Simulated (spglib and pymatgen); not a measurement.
Space group Pmc2₁ (No. 26); a = 7.7890 Å, b = 5.4597 Å, c = 5.4960 Å, α = 90.00°, β = 90.00°, γ = 90.00°

| atom | site | symmetry | x | y | z |
|---|---|---|---|---|---|
| La | 2b | m.. | 0.5000 | 0.2464 | 0.4717 |
| Nd | 2a | m.. | 0.0000 | 0.7429 | 0.0393 |
| Co | 4c | 1 | 0.2479 | 0.2491 | 0.0001 |
| O | 4c | 1 | 0.2112 | 0.4636 | 0.2862 |
| O | 4c | 1 | 0.2806 | 0.0395 | 0.7102 |
| O | 2a | m.. | 0.0000 | 0.1792 | 0.9868 |
| O | 2b | m.. | 0.5000 | 0.3112 | 0.0091 |

### Question
What layers does a cut along (110) meet, and what is the surface unit cell?

### Answer
Surface mesh 5.496 Å × 9.512 Å, angle 90.0°, area 52.28 Å². The stacking repeats (up to a lateral shift) every 4.471 Å. Layers (atoms within 0.1 Å grouped), per mesh:

| layer | height (Å) | atoms | formal charge | gap to next (Å) |
|---|---|---|---|---|
| 1 | 0.01 | Co2 | +6 | 0.82 |
| 2 | 0.83 | O2 | -4 | 0.30 |
| 3 | 1.13 | O2 La Nd | +2 | 0.32 |
| 4 | 1.45 | O2 | -4 | 0.79 |
| 5 | 2.24 | Co2 | +6 | 0.79 |
| 6 | 3.03 | O2 | -4 | 0.32 |
| 7 | 3.35 | Nd La O2 | +2 | 0.30 |
| 8 | 3.65 | O2 | -4 | 0.82 |

With formal charges La +3, Nd +3, Co +3, O -2: every repeat unit of whole layers carries a dipole, Tasker type III (polar); the ideal cut needs charge compensation.

The structure is the DFT-relaxed one (GGA, GGA+U or r2SCAN) of Materials Project entry mp-1222992. By spglib and pymatgen, symprec 0.01 Å.
